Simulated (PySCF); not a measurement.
Ti(Cl)2(NH2) (Cl₂H₂NTi), SMILES [NH2][Ti]([Cl])[Cl] (connectivity only; charge and spin as stated), neutral, multiplicity 2. Atoms are numbered in the order given.

```xyz
6

Ti     0.0000     0.0000     0.2404
Cl     0.0000     1.9807    -0.7452
Cl     0.0000    -1.9807    -0.7452
N      0.0000     0.0000     2.0967
H      0.0000    -0.8337     2.6860
H      0.0000     0.8337     2.6860
```
Charge 0, spin multiplicity 2.

Geometry optimised at r2SCAN-D4/def2-SVP. The spin state was assumed, not searched. The isomer is the one that the SMILES or the coordinates give; other isomers of the formula were not compared. One conformer was computed; it need not be the lowest.

Computed with B3LYP/def2-TZVPD (PySCF).

Mulliken values depend strongly on the basis, most of all with diffuse functions as here. ESP charges are fitted to the potential on shells at 1.4 to 2.0 van der Waals radii. Atomic charges (e):

| atom | meta-Löwdin | Mulliken | ESP fit | Mulliken spin |
|---|---|---|---|---|
| Ti1 | 1.13 | 1.28 | 0.66 | 1.06 |
| Cl2 | -0.45 | -0.43 | -0.25 | -0.02 |
| Cl3 | -0.45 | -0.43 | -0.25 | -0.02 |
| N4 | -0.71 | -0.73 | -0.89 | -0.03 |
| H5 | 0.24 | 0.16 | 0.36 | 0.00 |
| H6 | 0.24 | 0.16 | 0.36 | 0.00 |
